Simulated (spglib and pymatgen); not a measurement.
```cif
data_Fe8Ge4Tm2
_chemical_formula_sum 'Tm2 Fe8 Ge4'
_space_group_name_H-M_alt 'P42/mnm'
_space_group_IT_number 136
_space_group_name_Hall '-P 4n 2n'
_cell_length_a 7.14785
_cell_length_b 7.14785
_cell_length_c 3.82978
_cell_angle_alpha 90.000
_cell_angle_beta 90.000
_cell_angle_gamma 90.000
loop_
_atom_site_label
_atom_site_type_symbol
_atom_site_symmetry_multiplicity
_atom_site_Wyckoff_symbol
_atom_site_fract_x
_atom_site_fract_y
_atom_site_fract_z
_atom_site_occupancy
Tm1 Tm 2 b 0.00000 0.00000 0.50000 1
Fe1 Fe 8 i 0.08709 0.35968 0.00000 1
Ge1 Ge 4 g 0.28401 0.28401 0.50000 1
```

Q: List the strongest reflections for neutron radiation (λ = 1.5401 Å).

A: Simulated powder pattern, neutron, λ = 1.5401 Å (kinematic, ideal powder, no thermal factors, coherent scattering alone; the 30 strongest lines at most, above 1 %, up to 2θ = 90°):

```tsv
2θ (°)	d (Å)	I/Imax (%)	hkl
17.53	5.054	25	(110)
35.48	2.527	12	(220)
36.57	2.454	53	(211)
39.84	2.260	26	(310)
42.82	2.109	72	(221)
46.61	1.947	100	(311)
47.42	1.915	44	(002)
50.94	1.791	6.8	(112)
51.87	1.761	7.7	(321)
52.74	1.734	30	(410)
58.36	1.579	11	(411)
60.60	1.526	9.5	(222)
63.61	1.461	24	(312)
66.64	1.402	19	(510)
70.19	1.339	25	(431)+(501)
70.92	1.327	18	(520)
71.60	1.316	6.5	(511)
72.23	1.306	2.8	(402)
73.62	1.285	37	(412)
75.10	1.264	14	(440)
75.76	1.254	9.5	(521)
77.74	1.227	3.4	(422)
77.83	1.226	6.7	(530)
81.01	1.186	15	(213)
85.03	1.139	27	(223)
85.81	1.131	28	(512)
85.90	1.130	7.9	(620)
86.54	1.123	6.5	(611)
87.70	1.112	42	(313)
89.80	1.091	28	(522)
```

Structure: Materials Project mp-1103568, relaxed with DFT. (spglib and pymatgen; tolerance 0.01 Å.)
